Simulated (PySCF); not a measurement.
Gas-phase reaction: BOCl = BO + Cl

Energies from PySCF (xtb for GFN2), thermal terms from the rigid-rotor harmonic-oscillator model, ideal gas at 1 bar. Table values come from the NASA 1993 polynomials. After a fit of one offset per element over all species, the range-separated, M06-2X, PBE0/def2-QZVP and CCSD(T)/def2-TZVPP enthalpies, where run, lie to one side of the table for BOCl (-56 kJ/mol), BO (+18 kJ/mol): a fault of the table's entry, another state or a shared error of the levels is possible; this was not checked at source. † marks an energy on the PBE0/def2-TZVP geometry and frequencies; other levels use their own. MP2 and CCSD(T) freeze the core. Open shells (unrestricted): BO (multiplicity 2), Cl (multiplicity 2); the rest are closed-shell singlets. GFN2 has no spin-polarisation term. Spin-orbit splitting is ignored; it lowers the true energy and changes the entropy of Cl. B3LYP is the form with VWN-RPA correlation. For this reaction the table lies outside the span of B3LYP, CCSD(T), M06-2X, MP2, PBE0, r2SCAN, ωB97M-V, ωB97X-V in their largest bases here; which side is off was not settled. MP2 isn't extrapolated to the basis-set limit. CCSD(T) isn't extrapolated to the basis-set limit. The table's entry may be an old estimate for BOCl, BO (not checked at source).

```csv
level,"ΔH°(298 K), kJ"
table,437.6
B3LYP/def2-TZVP†,493.1
CCSD(T)/def2-SVP†,478.4
CCSD(T)/def2-TZVPP†,[?]
GFN2-xTB,511.2
MP2/def2-TZVPP†,[?]
PBE/def2-SVP,[?]
PBE/def2-TZVP†,[?]
PBE0/def2-SVP†,508.2
ωB97M-V/def2-TZVP†,518.5
```

**Question.** What belongs in the gaps?

**Answer.** 
- CCSD(T)/def2-TZVPP†, ΔH°(298 K), kJ: 490.5
- MP2/def2-TZVPP†, ΔH°(298 K), kJ: 512.9
- PBE/def2-SVP, ΔH°(298 K), kJ: 519.3
- PBE/def2-TZVP†, ΔH°(298 K), kJ: 513.5
